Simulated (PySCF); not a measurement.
Gas-phase reaction: BaF + HOF = BaF₂ + OH

Computed with PySCF (xtb for GFN2) and rigid-rotor harmonic-oscillator thermochemistry at 1 bar. 'Table' is the NASA 1993 thermochemical table (part measured, part estimated). S°(298 K) at PBE0/def2-TZVP differs from the NASA 1993 table for BaF₂ (-6 J/mol/K); whether the harmonic model or the table's entry is off was not settled. † marks an energy on the PBE0/def2-TZVP geometry and frequencies; other levels use their own. MP2 freezes the core. Open shells (unrestricted): BaF (multiplicity 2), OH (multiplicity 2, electronic degeneracy 4); the rest are closed-shell singlets. GFN2 has no spin-polarisation term. Spin-orbit splitting is ignored; it lowers the true energy and changes the entropy of OH. B3LYP is the form with VWN-RPA correlation. Ba: scalar-relativistic def2 core potential, no spin-orbit coupling. For this reaction the table lies outside the span of B3LYP, CCSD(T), M06-2X, MP2, PBE0, r2SCAN, ωB97M-V, ωB97X-V in their largest bases here; which side is off was not settled. MP2 isn't extrapolated to the basis-set limit; its ΔH°(298 K) is -340.4 kJ in def2-SVP and -363.0 kJ in def2-TZVPP. The harmonic model lacks anharmonicity and excited electronic states, which grow with temperature; levels with a mode under 35 cm⁻¹ are left out. Soft modes under 120 cm⁻¹ make the harmonic entropy rough for BaF₂. The table's entry may be an old estimate for BaF, HOF, BaF₂, OH (not checked at source).

ΔH° and ΔS° at 298 K: table -344 kJ, 12 J/K; B3LYP/def2-TZVP† -364 kJ, 7 J/K; GFN2-xTB 27 kJ, 14 J/K; HF/def2-TZVP† -441 kJ, 7 J/K; M06-2X/def2-TZVP† -363 kJ, 7 J/K; MP2/def2-SVP† -340 kJ, 7 J/K.

**Question.** With the heat capacities included, give log10 K at 500, 600, 800, 1000, 1400 K for each.

**Answer.** 
```tsv
T (K)	table	B3LYP/def2-TZVP†	GFN2-xTB	HF/def2-TZVP†	M06-2X/def2-TZVP†	MP2/def2-SVP†
500	36.6	38.5	-2.0	46.5	38.4	36.0
600	30.7	32.2	-1.5	38.9	32.1	30.1
800	23.3	24.3	-0.8	29.4	24.3	22.8
1000	18.8	19.6	-0.4	23.7	19.6	18.4
1400	13.8	14.3	0.1	17.2	14.2	13.4
```
Ten kJ in ΔG° is worth 1.04 decades in K at 500 K and 0.37 at 1400 K. Holding ΔH° and ΔS° at their 298 K values would give 13.5 (table), 13.9 (B3LYP/def2-TZVP†), -0.3 (GFN2-xTB) at 1400 K.
